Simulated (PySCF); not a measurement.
disilene cation (H₄Si₂), SMILES [SiH2]=[SiH2] (connectivity only; charge and spin as stated), charge +1, multiplicity 2. Atoms are numbered in the order given.

```xyz
6

Si     0.0000     0.0000    -1.1197
Si     0.0000     0.0000     1.1197
H      0.0000    -1.2711    -1.8570
H      0.0000     1.2711    -1.8570
H      0.0000     1.2711     1.8570
H      0.0000    -1.2711     1.8570
```
Charge +1, spin multiplicity 2.

Coordinates come from a TPSSh-D3(BJ)/def2-TZVP optimisation. The multiplicity is an assumed one; other spin states were not compared.

The numbers are results of PBE/pcH-1 (PySCF), not measurements.

Unrestricted Kohn–Sham, ⟨S²⟩ = 0.753. Hyperfine tensors hold the contact and dipolar terms, without spin-orbit corrections.

### Question
Estimate the hyperfine couplings. (An estimate is asked for; the answer gives what the named calculation found.)

### Answer

```
nucleus     A(iso) (MHz)  A(iso) (G)  dipolar principal values (MHz)
----------  ------------  ----------  ------------------------------
29Si no. 1         -53.4       -19.1              -108.4, 51.3, 57.1
29Si no. 2         -53.4       -19.1              -108.4, 51.3, 57.1
1H no. 3           -34.5       -12.3                  -7.0, 0.6, 6.4
1H no. 4           -34.5       -12.3                  -7.0, 0.6, 6.4
1H no. 5           -34.5       -12.3                  -7.0, 0.6, 6.4
1H no. 6           -34.5       -12.3                  -7.0, 0.6, 6.4
```

### Question
And the g tensor (effective nuclear charges for spin-orbit coupling, GIAO)? (Estimate from the structure and the level; the computed values follow.)

### Answer
principal values 2.0010, 2.0023, 2.0068; isotropic 2.0034.
